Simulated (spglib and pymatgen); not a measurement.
Space group I4/mmm (No. 139); a = b = 4.3204 Å, c = 20.0201 Å, α = β = γ = 90.00°

```csv
atom,site,symmetry,x,y,z
Ba,4e,4mm,0.0000,0.0000,0.1714
Mn,4c,mmm.,0.0000,0.5000,0.0000
Se,4e,4mm,0.0000,0.0000,0.4065
O,2a,4/mmm,0.0000,0.0000,0.0000
F,4d,-4m2,0.0000,0.5000,0.2500
```

Question: How many optical modes are there at Γ, of which symmetry, and which show in IR and Raman spectra?

Answer: Point group 4/mmm, 9 atoms in the primitive cell, 27 modes. Γ = 2A1g + B1g + 3Eg + 5A2u + B2u + 6Eu. Acoustic: A2u + Eu. IR active: 4A2u + 5Eu. Raman active: 2A1g + B1g + 3Eg. Silent: B2u. (Labels as in phonopy's character tables, standard setting.)

The structure is the DFT-relaxed one (GGA, GGA+U or r2SCAN) of Materials Project entry mp-1080029. (spglib and pymatgen; tolerance 0.01 Å.)
